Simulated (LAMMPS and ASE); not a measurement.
Interatomic potentials scored against PBE on 6 thermal frames of a melt or glass made from BAs (zinc blende), 64 atoms, from CHGNet MD at 2380 K and 0 GPa (started from the melt; by its diffusion the run was liquid).

Reference: DFT, PBE, plane waves, the unnamed code's default PAW set, run with the unnamed code at one k-point, whose own sampling error enters the misses (most for metals); rms force 1.35 eV/Å, static pressure 0.0 GPa, which carries the basis error of a finite cutoff. Potentials ran in LAMMPS and ASE. The frames were drawn by CHGNet 0.3.0, which favours it. The MPtrj networks were trained on PBE and PBE+U, and their training set holds relaxations of crystals, many of these compositions among them. Potentials trained on another functional, or fitted to measurement, also carry the gap between that and the reference.

- SevenNet-l3i5: SevenNet-l3i5, trained on MPtrj
- CHGNet r2SCAN: CHGNet transfer-learned on r2SCAN data
- SevenNet-0: SevenNet-0, trained on MPtrj
- CHGNet 0.3.0: CHGNet 0.3.0, trained on MPtrj (PBE and PBE+U)

| potential | force RMSE (eV/Å) | RMSE over rms force | force correlation | relative energy RMSE (meV/atom) | static pressure miss (GPa) |
|---|---|---|---|---|---|
| SevenNet-l3i5 | 0.59 | 0.44 | 0.90 | 7.6 | -1.2 |
| CHGNet 0.3.0 | 0.60 | 0.45 | 0.90 | 15 | -0.2 |
| SevenNet-0 | 0.62 | 0.46 | 0.90 | 13 | -2.3 |
| CHGNet r2SCAN | 0.82 | 0.61 | 0.79 | 8.6 | -3.8 |
